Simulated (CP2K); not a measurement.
**Predicting one run from its neighbours: the energy against the vacuum, a (100) slab of AgCl (cut from a parent of space group no. 225; 4 atoms in the cell)**

```xyz
4
Lattice="3.9048 0.0000 0.0000 -3.9048 3.9048 0.0000 0.0000 0.0000 32.7612" Properties=species:S:1:pos:R:3 pbc="T T T"
Ag     0.0000     0.0000    17.7612
Ag     1.9524     1.9524    15.0000
Cl     0.0000     0.0000    15.0000
Cl     1.9524     1.9524    17.7612
```

Computed with PBE, GPW, DZVP-MOLOPT-SR-GTH basis, GTH-PBE potentials (GTH_POTENTIALS) in CP2K.

Base settings: CUTOFF = 500 Ry; REL_CUTOFF = 50 Ry; SMEAR/METHOD = FERMI_DIRAC; ELECTRONIC_TEMPERATURE = 232.09 K; KPOINTS/SCHEME = MONKHORST-PACK 4 4 1; GAMMA_CENTERED = T; XC_FUNCTIONAL = PBE; Ag/BASIS_SET = DZVP-MOLOPT-SR-GTH-q11; Ag/POTENTIAL = GTH-PBE-q11; Cl/BASIS_SET = DZVP-MOLOPT-SR-GTH-q7.

The last step of the ladder, which sets the zero, is vacuum between outermost atoms (Å) = 30.0.

The starting cell has typed, rounded lattice constants, without a prior relaxation at this level. The slab is cut from that crystal, and its faces are unrelaxed. Its lattice was rescaled by up to half a per cent. Spin polarisation is off, though cut faces can carry moments; a gap of a slab can lie between surface states. Values carry the incompleteness of an atom-centred basis.

The differences are negative here: closer images bind.

An empirical form: the interaction of two facing surfaces decays exponentially with the gap, by the tails of the wave functions or, on ionic faces, by the in-plane pattern of charges: ln|ΔF| = a + b·d. One k-point is taken across the vacuum.

| vacuum (Å) | size of F less the last step's (meV/atom) | ln of it |
|---|---|---|
| 4.0 | 87.31 | 4.469 |
| 5.0 | ? | ? |
| 6.0 | 7.39 | 2.000 |
| 7.0 | 1.81 | 0.593 |
| 8.0 | 0.43 | -0.844 |

Problem. Fit the line to the 4 rows given and predict the withheld one.

Solution. Means: x̄ = 6.2500, ȳ = 1.5545. Σ(x − x̄)(y − ȳ) = -11.59 and Σ(x − x̄)² = 8.750, so b = -1.324 and a = ȳ − b·x̄ = 9.8295; the decay length is 0.76 Å. The largest residual of the fitted rows is 0.11. At x = 5.0 the line gives 3.209, that is 24.8 meV/atom. The run gave 26.78 meV/atom, a miss of 1.98 meV/atom (7 %). The table is a window of a longer ladder. The rows were chosen because the form fits them, the withheld one included, so this shows the method and is no test of the form.

Left out of this page: 7 runs of the series outside the window shown, repeating another row's setting, or not comparable.
